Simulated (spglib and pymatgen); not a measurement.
Space group C222₁ (No. 20); a = 4.217 Å, b = 12.710 Å, c = 5.720 Å, α = β = γ = 90.00°

```tsv
atom	site	symmetry	x	y	z
Sr	4b	.2.	0.0000	0.6312	0.2500
Tc	4b	.2.	0.0000	0.0948	0.7500
N	8c	1	0.1506	0.3041	0.2543
N	4a	2..	0.0441	0.0000	0.0000
```

Task: List the strongest reflections for Cu Kα1 radiation (λ = 1.54056 Å).

Result: Simulated powder pattern, Cu Kα1, λ = 1.54056 Å (kinematic, ideal powder, no thermal factors, no anomalous dispersion; the 30 strongest lines at most, above 1 %, up to 2θ = 90°):

```
2θ (°)  I/Imax (%)    hkl
------  ----------  -----
22.19          5.9  (110)
27.17           75  (111)
28.06           31  (040)
29.87           15  (130)
31.25           49  (002)
32.20          6.8  (041)
33.81          100  (131)
42.49           28  (042)
42.85           18  (200)
44.49          5.5  (151)
52.00           13  (240)
52.80          5.6  (152)
53.17           12  (113)
53.98           15  (202)
54.60          7.6  (241)
55.02          5.6  (170)
57.27           21  (133)
57.52           15  (171)
60.42          6.4  (081)
61.93           19  (242)
64.64          9.6  (172)
65.19          6.6  (004)
69.15          8.9  (311)
72.71          8.1  (331)
75.71          6.7  (173)
76.90          5.3  (281)
81.21          5.4  (204)
86.23          5.0  (313)
87.98          5.9  (244)
89.60          5.0  (333)
```

The structure is the DFT-relaxed one (GGA, GGA+U or r2SCAN) of Materials Project entry mp-989586. (spglib and pymatgen; tolerance 0.01 Å.)
